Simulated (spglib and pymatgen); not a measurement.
Space group R-3m, hexagonal axes (No. 166); a = 4.332 Å, b = 4.332 Å, c = 38.983 Å, α = 90.00°, β = 90.00°, γ = 120.00°

```csv
atom,site,symmetry,x,y,z
Bi,3a,-3m,0.0000,0.0000,0.0000
Bi,6c,3m,0.0000,0.0000,0.4262
Se,6c,3m,0.0000,0.0000,0.1281
Se,6c,3m,0.0000,0.0000,0.2916
```

Q: List the strongest reflections for Mo Kα radiation (λ = 0.71073 Å).

A: Simulated powder pattern, Mo Kα, λ = 0.71073 Å (kinematic, ideal powder, no thermal factors, no anomalous dispersion; the 30 strongest lines at most, above 1 %, up to 2θ = 45°):

```json
[
 {"2θ (°)": "3.13", "d (Å)": "12.994", "I/Imax (%)": "14", "hkl": "(0003)"},
 {"2θ (°)": "6.27", "d (Å)": "6.497", "I/Imax (%)": "5.6", "hkl": "(0006)"},
 {"2θ (°)": "9.41", "d (Å)": "4.331", "I/Imax (%)": "14", "hkl": "(0009)"},
 {"2θ (°)": "11.07", "d (Å)": "3.684", "I/Imax (%)": "17", "hkl": "(0 1 -1 2)"},
 {"2θ (°)": "12.07", "d (Å)": "3.380", "I/Imax (%)": "7.8", "hkl": "(0 1 -1 5)"},
 {"2θ (°)": "13.12", "d (Å)": "3.111", "I/Imax (%)": "100", "hkl": "(1 0 -1 7)"},
 {"2θ (°)": "15.11", "d (Å)": "2.703", "I/Imax (%)": "6.9", "hkl": "(1 0 -1 10)"},
 {"2θ (°)": "18.29", "d (Å)": "2.236", "I/Imax (%)": "34", "hkl": "(0 1 -1 14)"},
 {"2θ (°)": "18.89", "d (Å)": "2.166", "I/Imax (%)": "43", "hkl": "(1 1 -2 0)+(0 0 0 18)"},
 {"2θ (°)": "20.03", "d (Å)": "2.043", "I/Imax (%)": "8.6", "hkl": "(1 0 -1 16)"},
 {"2θ (°)": "20.93", "d (Å)": "1.957", "I/Imax (%)": "7.2", "hkl": "(0 1 -1 17)"},
 {"2θ (°)": "21.14", "d (Å)": "1.937", "I/Imax (%)": "12", "hkl": "(1 1 -2 9)"},
 {"2θ (°)": "22.07", "d (Å)": "1.856", "I/Imax (%)": "4.7", "hkl": "(0 0 0 21)"},
 {"2θ (°)": "23.06", "d (Å)": "1.778", "I/Imax (%)": "23", "hkl": "(0 2 -2 7)"},
 {"2θ (°)": "26.41", "d (Å)": "1.556", "I/Imax (%)": "12", "hkl": "(2 0 -2 14)"},
 {"2θ (°)": "26.60", "d (Å)": "1.545", "I/Imax (%)": "3.9", "hkl": "(0 1 -1 23)"},
 {"2θ (°)": "27.67", "d (Å)": "1.486", "I/Imax (%)": "3.5", "hkl": "(0 2 -2 16)"},
 {"2θ (°)": "29.21", "d (Å)": "1.409", "I/Imax (%)": "13", "hkl": "(1 1 -2 21)"},
 {"2θ (°)": "29.98", "d (Å)": "1.374", "I/Imax (%)": "22", "hkl": "(2 1 -3 7)"},
 {"2θ (°)": "31.60", "d (Å)": "1.305", "I/Imax (%)": "3.4", "hkl": "(1 0 -1 28)"},
 {"2θ (°)": "31.74", "d (Å)": "1.299", "I/Imax (%)": "7.5", "hkl": "(1 1 -2 24)+(0 0 0 30)"},
 {"2θ (°)": "32.67", "d (Å)": "1.263", "I/Imax (%)": "13", "hkl": "(1 2 -3 14)"},
 {"2θ (°)": "33.02", "d (Å)": "1.250", "I/Imax (%)": "8.7", "hkl": "(3 0 -3 0)"},
 {"2θ (°)": "33.71", "d (Å)": "1.225", "I/Imax (%)": "3.9", "hkl": "(2 1 -3 16)"},
 {"2θ (°)": "34.28", "d (Å)": "1.206", "I/Imax (%)": "3.4", "hkl": "(1 2 -3 17)"},
 {"2θ (°)": "34.41", "d (Å)": "1.201", "I/Imax (%)": "4.0", "hkl": "(3 0 -3 9)+(0 3 -3 9)"},
 {"2θ (°)": "38.31", "d (Å)": "1.083", "I/Imax (%)": "5.6", "hkl": "(2 2 -4 0)+(0 0 0 36)"},
 {"2θ (°)": "40.08", "d (Å)": "1.037", "I/Imax (%)": "7.5", "hkl": "(1 1 -2 33)+(3 0 -3 21)"},
 {"2θ (°)": "40.67", "d (Å)": "1.023", "I/Imax (%)": "8.2", "hkl": "(1 3 -4 7)"},
 {"2θ (°)": "42.77", "d (Å)": "0.975", "I/Imax (%)": "5.5", "hkl": "(3 1 -4 14)"}
]
```

The structure is the DFT-relaxed one (GGA, GGA+U or r2SCAN) of Materials Project entry mp-542615. Worked out with spglib and pymatgen to 0.01 Å.
